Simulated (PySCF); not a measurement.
Gas-phase reaction: 2 SeF6 + H2Se = 3 SeF4 + 2 H

Method: PySCF energies (xtb for GFN2) plus ideal-gas RRHO corrections (1 bar). † marks an energy on the PBE0/def2-TZVP geometry and frequencies; other levels use their own. CCSD(T) freezes the core. Open shells (unrestricted): H (multiplicity 2); the rest are closed-shell singlets. GFN2 has no spin-polarisation term. Se: all electrons, no relativistic terms. CCSD(T) isn't extrapolated to the basis-set limit. The harmonic model lacks anharmonicity and excited electronic states, which grow with temperature; levels with a mode under 35 cm⁻¹ are left out. Warning, point group unlike the PBE0 one: SeF4 (GFN2-xTB).

ΔH° and ΔS° at 298 K: CCSD(T)/def2-SVP† 460 kJ, 320 J/K; GFN2-xTB 323 kJ, 292 J/K; HF/def2-TZVP† 369 kJ, 320 J/K; PBE/def2-SVP 328 kJ, 323 J/K.

**Question.** With the heat capacities included, give log10 K (1 bar) at 800, 1400, 1800, 2000, 2500 K from CCSD(T)/def2-SVP†, GFN2-xTB, HF/def2-TZVP†, PBE/def2-SVP.

**Answer.** 
```tsv
T (K)	CCSD(T)/def2-SVP†	GFN2-xTB	HF/def2-TZVP†	PBE/def2-SVP
800	-12.9	-5.6	-6.9	-4.1
1400	0.3	3.6	3.7	5.4
1800	4.2	6.4	6.9	8.2
2000	5.6	7.3	8.0	9.2
2500	8.1	9.0	10.0	11.0
```
